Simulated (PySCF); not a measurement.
Gas-phase reaction: 2 SnH2Cl2 + 3 O2 → Sn2O2 + 2 H2O2 + 2 Cl2

Computed with PySCF and rigid-rotor harmonic-oscillator thermochemistry at 1 bar. † marks an energy on the PBE0/def2-TZVP geometry and frequencies. MP2 freezes the core. Open shells (unrestricted): O2 (multiplicity 3); the rest are closed-shell singlets. B3LYP is the form with VWN-RPA correlation. Sn: scalar-relativistic def2 core potential, no spin-orbit coupling. SnH2Cl2, Sn2O2: computed as isolated molecules; such fragments, hydroxides, amides, oligomers or adducts are transient or little studied in the gas. MP2 isn't extrapolated to the basis-set limit.

MP2/def2-TZVPP† gives ΔH°(298 K) = -170 kJ.

Q: What do LDA/def2-TZVP†, B3LYP/def2-TZVP†, ωB97X-V/def2-TZVP† give?

A: LDA/def2-TZVP†: -191 kJ; B3LYP/def2-TZVP†: -92 kJ; ωB97X-V/def2-TZVP†: -25 kJ. For scale, ΔH°(298 K) is -170 kJ at this level, -96 kJ at ωB97M-V/def2-TZVP†, and runs from -1066 to 246 kJ over the 18 levels computed.
